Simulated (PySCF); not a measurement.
AlF, SMILES [Al][F] (connectivity only; charge and spin as stated), charge +1, multiplicity 2. Coordinates come from a PBE-D3(BJ)/def2-TZVPD optimisation. The multiplicity is an assumed one; other spin states were not compared.

Calculation: PBE-D3(BJ)/def2-TZVPD (PySCF).

Harmonic wavenumbers (cm⁻¹): 884. Rotational constants (GHz): 17.22 (linear); symmetry number 1.

Task: Work out the zero-point energy and the ideal-gas rigid-rotor harmonic-oscillator thermochemistry at 298.15 K and 1 atm.

Result: ZPE = ½ Σ hcν = ½ × 884 cm⁻¹ = 5.29 kJ/mol. H − E(el) = 14.11 kJ/mol. Entropy in J/(mol K): translation 156.49, rotation 57.27, vibration 0.62, spin 5.76, total 220.15. G − E(el) = -51.53 kJ/mol. Cp = 31.29 J/(mol K).
